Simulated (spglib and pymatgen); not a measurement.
Space group Pnma (No. 62); a = 8.5594 Å, b = 6.5768 Å, c = 11.6629 Å, α = β = γ = 90.00°

```
atom  site  symmetry       x       y       z
----  ----  --------  ------  ------  ------
Cs      4c       .m.  0.0095  0.7500  0.2928
Cs      4c       .m.  0.1702  0.2500  0.0827
W       4c       .m.  0.2249  0.2500  0.4207
O       4c       .m.  0.0161  0.2500  0.4188
O       4c       .m.  0.2046  0.7500  0.0656
O       8d         1  0.2971  0.0269  0.3501
```

**Question.** Generate every atomic position in the conventional cell.

**Answer.** 28 atoms, in fractional coordinates:

```json
[
 {"atom": "Cs", "x": "0.0095", "y": "0.7500", "z": "0.2928"},
 {"atom": "Cs", "x": "0.4905", "y": "0.2500", "z": "0.7928"},
 {"atom": "Cs", "x": "0.5095", "y": "0.7500", "z": "0.2072"},
 {"atom": "Cs", "x": "0.9905", "y": "0.2500", "z": "0.7072"},
 {"atom": "Cs", "x": "0.1702", "y": "0.2500", "z": "0.0827"},
 {"atom": "Cs", "x": "0.3298", "y": "0.7500", "z": "0.5827"},
 {"atom": "Cs", "x": "0.6702", "y": "0.2500", "z": "0.4173"},
 {"atom": "Cs", "x": "0.8298", "y": "0.7500", "z": "0.9173"},
 {"atom": "W", "x": "0.2249", "y": "0.2500", "z": "0.4207"},
 {"atom": "W", "x": "0.2751", "y": "0.7500", "z": "0.9207"},
 {"atom": "W", "x": "0.7249", "y": "0.2500", "z": "0.0793"},
 {"atom": "W", "x": "0.7751", "y": "0.7500", "z": "0.5793"},
 {"atom": "O", "x": "0.0161", "y": "0.2500", "z": "0.4188"},
 {"atom": "O", "x": "0.4839", "y": "0.7500", "z": "0.9188"},
 {"atom": "O", "x": "0.5161", "y": "0.2500", "z": "0.0812"},
 {"atom": "O", "x": "0.9839", "y": "0.7500", "z": "0.5812"},
 {"atom": "O", "x": "0.2046", "y": "0.7500", "z": "0.0656"},
 {"atom": "O", "x": "0.2954", "y": "0.2500", "z": "0.5656"},
 {"atom": "O", "x": "0.7046", "y": "0.7500", "z": "0.4344"},
 {"atom": "O", "x": "0.7954", "y": "0.2500", "z": "0.9344"},
 {"atom": "O", "x": "0.2029", "y": "0.5269", "z": "0.8501"},
 {"atom": "O", "x": "0.2029", "y": "0.9731", "z": "0.8501"},
 {"atom": "O", "x": "0.2971", "y": "0.0269", "z": "0.3501"},
 {"atom": "O", "x": "0.2971", "y": "0.4731", "z": "0.3501"},
 {"atom": "O", "x": "0.7029", "y": "0.5269", "z": "0.6499"},
 {"atom": "O", "x": "0.7029", "y": "0.9731", "z": "0.6499"},
 {"atom": "O", "x": "0.7971", "y": "0.0269", "z": "0.1499"},
 {"atom": "O", "x": "0.7971", "y": "0.4731", "z": "0.1499"}
]
```

Structure: Materials Project mp-1193656, relaxed with DFT. Analysis: spglib and pymatgen, 0.01 Å.
